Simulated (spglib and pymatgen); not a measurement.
HoH₂ClO₂ in P2₁/m

```cif
data_H4Cl2Ho2O4
_chemical_formula_sum 'Ho2 H4 Cl2 O4'
_space_group_name_H-M_alt 'P21/m'
_space_group_IT_number 11
_space_group_name_Hall '-P 2yb'
_cell_length_a 6.18300
_cell_length_b 3.61867
_cell_length_c 6.63809
_cell_angle_alpha 90.000
_cell_angle_beta 106.931
_cell_angle_gamma 90.000
loop_
_atom_site_label
_atom_site_type_symbol
_atom_site_symmetry_multiplicity
_atom_site_Wyckoff_symbol
_atom_site_fract_x
_atom_site_fract_y
_atom_site_fract_z
_atom_site_occupancy
Ho1 Ho 2 e 0.28721 0.75000 0.11455 1
H1 H 2 e 0.12606 0.25000 0.76961 1
H2 H 2 e 0.65550 0.25000 0.30543 1
Cl1 Cl 2 e 0.23241 0.25000 0.42984 1
O1 O 2 e 0.10445 0.25000 0.90971 1
O2 O 2 e 0.55264 0.25000 0.16206 1
```

**Question.** Do the factor-group analysis of the Γ-point phonons.

**Answer.** Point group 2/m, 12 atoms in the primitive cell, 36 modes. Γ = 12Ag + 6Bg + 6Au + 12Bu. Acoustic: Au + 2Bu. IR active: 5Au + 10Bu. Raman active: 12Ag + 6Bg. Silent: none. (Labels as in phonopy's character tables, standard setting.)

**Question.** Which tensor components does the point group allow?

**Answer.** 
| Property | Result |
|---|---|
| Point group | 2/m |
| Centre of inversion | yes |
| Chiral (Sohncke) group | no |
| Spontaneous polarisation | forbidden |
| Dielectric tensor | 4 independent; non-zero ε11, ε22, ε33, ε13 |
| Piezoelectric tensor | all zero |
| Elastic tensor | 13 independent; non-zero C11, C12, C13, C15, C22, C23, C25, C33, C35, C44, C46, C55, C66 |

(Cartesian frame: b along y, a along x; Voigt indices.)

The structure is the DFT-relaxed one (GGA, GGA+U or r2SCAN) of Materials Project entry mp-976713. Worked out with spglib and pymatgen to 0.01 Å.
